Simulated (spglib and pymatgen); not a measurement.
Ti4NiBi2: one structure

```
CELL_PARAMETERS angstrom
     -5.33018     5.33018     2.39102
      5.33018    -5.33018     2.39102
      5.33018     5.33018    -2.39102
ATOMIC_POSITIONS crystal
  Ti 0.30389 0.41966 0.72355
  Ti 0.69611 0.58034 0.27645
  Ti 0.41966 0.69611 0.11577
  Ti 0.58034 0.30389 0.88423
  Ti 0.19611 0.91966 0.11577
  Ti 0.80389 0.08034 0.88423
  Ti 0.08034 0.19611 0.27645
  Ti 0.91966 0.80389 0.72355
  Ni 0.25000 0.25000 0.00000
  Ni 0.75000 0.75000 0.00000
  Bi 0.35795 0.14205 0.50000
  Bi 0.64205 0.85795 0.50000
  Bi 0.14205 0.64205 0.78410
  Bi 0.85795 0.35795 0.21590
```

Question: Convert this structure to an XYZ file.

Answer: 
```xyz
14
Lattice="-5.3302 5.3302 2.3910 5.3302 -5.3302 2.3910 5.3302 5.3302 -2.3910" Properties=species:S:1:pos:R:3 pbc="T T T"
Ti     4.4737     3.2396     0.0000
Ti     0.8565     2.0906     2.3910
Ti     2.0906    -0.8565     2.3910
Ti     3.2396     6.1866     0.0000
Ti     4.4737    -3.2396     2.3910
Ti     0.8565     8.5698     0.0000
Ti     2.0906     0.8565     0.0000
Ti     3.2396     4.4737     2.3910
Ni     0.0000     0.0000     1.1955
Ni     0.0000     0.0000     3.5865
Bi     1.5143     3.8159     0.0000
Bi     3.8159     1.5143     2.3910
Bi     6.8445     1.5143     0.0000
Bi    -1.5143     3.8159     2.3910
```

Structure: Materials Project mp-571457, relaxed with DFT. By spglib and pymatgen, symprec 0.01 Å.
